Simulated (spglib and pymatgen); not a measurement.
```yaml
crystal:
  lattice:
    - [2.09612, 1.21020, 13.69268]
    - [-2.09612, 1.21020, 13.69268]
    - [0.00000, -2.42039, 13.69268]
  atoms:
    - { symbol: Mg, position: [0.00203, 0.00203, 0.00203] }
    - { symbol: Mg, position: [0.25023, 0.25023, 0.25023] }
    - { symbol: Mg, position: [0.49977, 0.49977, 0.49977] }
    - { symbol: Mg, position: [0.74790, 0.74790, 0.74790] }
    - { symbol: Se, position: [0.93860, 0.93860, 0.93860] }
    - { symbol: Se, position: [0.18753, 0.18753, 0.18753] }
    - { symbol: Se, position: [0.43677, 0.43677, 0.43677] }
    - { symbol: S, position: [0.68740, 0.68740, 0.68740] }
```

Problem. Write the same structure as an XYZ file.

Solution. 
```xyz
8
Lattice="2.0961 1.2102 13.6927 -2.0961 1.2102 13.6927 0.0000 -2.4204 13.6927" Properties=species:S:1:pos:R:3 pbc="T T T"
Mg     0.0000     0.0000     0.0835
Mg     0.0000     0.0000    10.2791
Mg     0.0000     0.0000    20.5295
Mg     0.0000     0.0000    30.7223
Se     0.0000     0.0000    38.5559
Se     0.0000     0.0000     7.7035
Se     0.0000     0.0000    17.9415
S      0.0000     0.0000    28.2371
```

The structure is the DFT-relaxed one (GGA, GGA+U or r2SCAN) of Materials Project entry mp-1222134. Worked out with spglib and pymatgen to 0.01 Å.
